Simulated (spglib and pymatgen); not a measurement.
# VCu3Se4 in P-43m

Space group P-43m (No. 215); a = b = c = 5.575 Å, α = β = γ = 90.00°

| atom | site | symmetry | x | y | z |
|---|---|---|---|---|---|
| V | 1a | -43m | 0.0000 | 0.0000 | 0.0000 |
| Cu | 3d | -42.m | 0.0000 | 0.0000 | 0.5000 |
| Se | 4e | .3m | 0.2433 | 0.2433 | 0.2433 |

In the conventional cell, repeated periodically, the Se atom at (0.2433, 0.2433, 0.2433) of the first cell is removed; no atom relaxes.

### Question
Which space group has the crystal after this change?

### Answer
Trigonal, point group 3m (order 6, from 24), Pearson symbol hR7. Sites in one of the equivalent settings:

Space group R3m, hexagonal axes (No. 160); a = b = 7.8845 Å, c = 9.6565 Å, α = β = 90.00°, γ = 120.00°

| atom | site | symmetry | x | y | z |
|---|---|---|---|---|---|
| V | 3a | 3m | 0.0000 | 0.0000 | 0.0000 |
| Cu | 9b | .m | 0.5000 | 0.5000 | 0.5000 |
| Se | 9b | .m | 0.5044 | 0.0089 | 0.2522 |

Structure: Materials Project mp-21855, relaxed with DFT. (spglib and pymatgen; tolerance 0.01 Å.)
